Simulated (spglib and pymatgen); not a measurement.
```
Sr2MnReO6
1.0
    0.00000     4.05748     4.05748
    4.05748     0.00000     4.05748
    4.05748     4.05748     0.00000
Sr Mn Re O
2 1 1 6
Direct
  0.25000   0.25000   0.25000
  0.75000   0.75000   0.75000
  0.50000   0.50000   0.50000
  0.00000   0.00000   0.00000
  0.76215   0.23785   0.23785
  0.23785   0.76215   0.76215
  0.23785   0.76215   0.23785
  0.76215   0.23785   0.76215
  0.23785   0.23785   0.76215
  0.76215   0.76215   0.23785
```

Problem. Compute the reciprocal basis b1, b2, b3 (a_i·b_j = 2π δ_ij).

Solution. rows in 1/Å:
```
-0.7743   0.7743   0.7743
 0.7743  -0.7743   0.7743
 0.7743   0.7743  -0.7743
```

Zone volume 1.857 Å⁻³.

Problem. How many irreducible k-points remain of a Γ-centred 8×8×8 mesh, with time reversal?

Solution. 29 of 512.

Problem. Give a standard band path and its points in this reciprocal basis.

Solution. This is not unique; one that fits is the path of Hinuma et al. (seekpath, lattice type cF2): Γ–X, X–U, K–Γ, Γ–L, L–W, W–X.

```tsv
point	k1	k2	k3
Γ	0.0000	0.0000	0.0000
X	0.5000	0.0000	0.5000
U	0.6250	0.2500	0.6250
K	0.3750	0.3750	0.7500
L	0.5000	0.5000	0.5000
W	0.5000	0.2500	0.7500
```

Coordinates from mp-1205767 of the Materials Project (computed, not measured). Analysis: spglib and pymatgen, 0.01 Å.
